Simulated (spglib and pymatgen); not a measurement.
An unreduced description of a crystal follows.

```cif
data_CoLiO7P2
_chemical_formula_sum 'Co1 Li1 O7 P2'
_space_group_name_H-M_alt 'P 1'
_space_group_IT_number 1
_cell_length_a 7.40363
_cell_length_b 4.52688
_cell_length_c 6.51877
_cell_angle_alpha 103.512
_cell_angle_beta 54.331
_cell_angle_gamma 135.586
loop_
_space_group_symop_operation_xyz
  'x, y, z'
loop_
_atom_site_label
_atom_site_type_symbol
_atom_site_fract_x
_atom_site_fract_y
_atom_site_fract_z
_atom_site_occupancy
Co1 Co 0.50261 0.07976 0.74858 1
Li1 Li 0.75897 0.33612 0.12040 1
O1 O 0.84635 0.17397 0.40298 1
O2 O 0.84635 0.67303 0.75044 1
O3 O 0.45371 0.83248 0.02174 1
O4 O 0.14369 0.00839 0.05241 1
O5 O 0.45371 0.22924 0.52432 1
O6 O 0.14369 0.43329 0.80367 1
O7 O 0.30253 0.37968 0.34862 1
P1 P 0.17477 0.16127 0.62294 1
P2 P 0.17477 0.34257 0.20206 1
```

What is the symmetry of this crystal? Give space group, standard cell and sites.

Monoclinic, point group 2, Pearson symbol mS22; the primitive cell holds 11 atoms. Sites, in one of the equivalent choices of origin:

Space group C2 (No. 5); a = 6.519 Å, b = 8.198 Å, c = 4.527 Å, α = γ = 90.00°, β = 103.51°

| atom | site | symmetry | x | y | z |
|---|---|---|---|---|---|
| Li | 2b | 2 | 0.5000 | 0.1936 | 0.5000 |
| Co | 2b | 2 | 0.5000 | 0.5654 | 0.5000 |
| P | 4c | 1 | 0.2896 | 0.9015 | 0.0907 |
| O | 4c | 1 | 0.3756 | 0.3859 | 0.2125 |
| O | 4c | 1 | 0.1737 | 0.2373 | 0.7495 |
| O | 4c | 1 | 0.2487 | 0.0409 | 0.3016 |
| O | 2a | 2 | 0.0000 | 0.4653 | 0.0000 |

Coordinates from mp-27043 of the Materials Project (computed, not measured). Worked out with spglib and pymatgen to 0.01 Å.
